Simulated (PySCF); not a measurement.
Gas-phase reaction: 2 WOCl4 + 2 ClO = 2 WO2Cl2 + 3 Cl2

Computed with PySCF and rigid-rotor harmonic-oscillator thermochemistry at 1 bar. † marks an energy on the PBE0/def2-TZVP geometry and frequencies; other levels use their own. Open shells (unrestricted): ClO (multiplicity 2); the rest are closed-shell singlets. Spin-orbit splitting is ignored; it lowers the true energy and changes the entropy of ClO. B3LYP is the form with VWN-RPA correlation. W: scalar-relativistic def2 core potential, no spin-orbit coupling.

```csv
level,"ΔH°(298 K), kJ"
B3LYP/def2-TZVP†,?
BLYP/def2-TZVP†,-262
PBE/def2-SVP,?
PBE/def2-TZVP†,-227
PBE0/def2-SVP†,-199
LDA/def2-TZVP†,?
ωB97M-V/def2-TZVP†,-244
```

Some entries are withheld; supply them.


- B3LYP/def2-TZVP†, ΔH°(298 K), kJ: -255
- PBE/def2-SVP, ΔH°(298 K), kJ: -207
- LDA/def2-TZVP†, ΔH°(298 K), kJ: -195
